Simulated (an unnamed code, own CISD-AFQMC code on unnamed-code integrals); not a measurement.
H2B2Cl, SMILES `B[B-]Cl` (excited triplet) (charge -1, multiplicity 3). This triplet is an excited state, 0.53 eV above the relaxed singlet at the level frozen-core CCSD(T)/aug-cc-pVTZ // B3LYP-D3(BJ)/def2-TZVPD (unnamed code).

Cartesian coordinates (Å):
SMILES: B[B-]Cl
```xyz
5

B     -0.6740    -0.1007     0.0074
B      0.8761    -0.5458     0.1402
Cl     2.3833     0.4817    -0.0537
H     -1.5887    -0.8776     0.1588
H     -0.9966     1.0424    -0.2527
```
Charge -1, spin multiplicity 3.

Frozen-core correlation energies in aug-cc-pVDZ at a geometry from B3LYP-D3(BJ)/def2-TZVPD, on an HF energy of -510.01428 Ha (<S^2> = 2.01). Wave-function levels are from the unnamed code, the walk from an own CISD-AFQMC code on the unnamed code integrals (time step 0.005/Ha, trial state from CCSD amplitudes, largest double 0.02).

| level | correlation energy (mHa) |
|---|---|
| MP2 | -307.3 |
| CCSD | -346.0 |
| CCSD(T) | -357.6 |

Q: What correlation energy does phaseless AFQMC give, and where does it lie among these levels?

A: -359.1 ± 0.3 mHa (one standard error). AFQMC minus each level: MP2 -51.8 mHa, CCSD -13.1 mHa, CCSD(T) -1.5 mHa.
